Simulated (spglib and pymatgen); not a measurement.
Consider the following.

```
Hf2Pd
1.0
    0.00000     6.21740     6.21740
    6.21740     0.00000     6.21740
    6.21740     6.21740     0.00000
Hf Pd
16 8
Direct
  0.12500   0.62500   0.62500
  0.62500   0.62500   0.12500
  0.62500   0.12500   0.62500
  0.62500   0.62500   0.62500
  0.81397   0.81397   0.18603
  0.06397   0.06397   0.43603
  0.18603   0.18603   0.81397
  0.43603   0.43603   0.06397
  0.18603   0.81397   0.81397
  0.43603   0.06397   0.06397
  0.81397   0.18603   0.18603
  0.06397   0.43603   0.43603
  0.81397   0.18603   0.81397
  0.06397   0.43603   0.06397
  0.18603   0.81397   0.18603
  0.43603   0.06397   0.43603
  0.77801   0.40733   0.40733
  0.84267   0.84267   0.47199
  0.40733   0.77801   0.40733
  0.84267   0.84267   0.84267
  0.40733   0.40733   0.40733
  0.84267   0.47199   0.84267
  0.40733   0.40733   0.77801
  0.47199   0.84267   0.84267
```

### Question
Reduce this cell to its standard setting and name the space group.

### Answer
Cubic, point group m-3m, Pearson symbol cF96; the primitive cell holds 24 atoms. Sites, in one of the equivalent choices of origin:

Space group Fd-3m, origin choice 1 (No. 227); a = 12.435 Å, b = 12.435 Å, c = 12.435 Å, α = 90.00°, β = 90.00°, γ = 90.00°

| atom | site | symmetry | x | y | z |
|---|---|---|---|---|---|
| Hf | 16c | .-3m | 0.1250 | 0.1250 | 0.1250 |
| Hf | 48f | 2.mm | 0.0000 | 0.0000 | 0.3140 |
| Pd | 32e | .3m | 0.3427 | 0.3427 | 0.3427 |

The structure is the DFT-relaxed one (GGA, GGA+U or r2SCAN) of Materials Project entry mp-1190654. By spglib and pymatgen, symprec 0.01 Å.
